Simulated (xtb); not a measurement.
C2H8GeMg, SMILES C[CH2][Mg][GeH3]. All values are semi-empirical tight-binding results from xtb (GFN2-xTB unless named), good for trends rather than for accurate numbers. Coordinates come from a GFN2-xTB optimisation. The structure was generated by enumeration; whether it is a known compound was not checked. The values are those of a single conformer.

Optimised geometry:

```xyz
12

Mg     0.7583    -1.0129     0.5486
C      1.6091    -1.7623    -1.2309
C      0.8664    -0.8990    -2.2483
H      1.4269    -2.8169    -1.4645
H      2.6862    -1.5941    -1.3473
H      1.0359     0.1679    -2.0543
H     -0.2136    -1.0843    -2.2027
H      1.1928    -1.1030    -3.2723
Ge    -0.8192     0.9331     0.7147
H     -1.5892     1.5932     1.8595
H     -0.2569     2.2450     0.1441
H     -2.0198     0.8541    -0.2401
```
Charge 0, spin multiplicity 1.

For metal compounds this method's bond lengths and energies can be far off.

```json
{
 "orbital_gap": "2.62 eV",
 "zero_point_energy": "51.4 kcal/mol",
 "G − E(el) at 298.15 K (modified RRHO)": "29.8 kcal/mol"
}
```

Computed atomic charges and the Wiberg bond orders between heavy atoms:
charges (e) Mg1 0.40, C2 -0.21, C3 -0.10, H4 0.02, H5 0.01, H6 0.03, H7 0.03, H8 0.03, Ge9 0.00, H10 -0.07, H11 -0.08, H12 -0.07. Bond orders Mg1–C2 0.74, C2–C3 1.02, Mg1–Ge9 0.67.
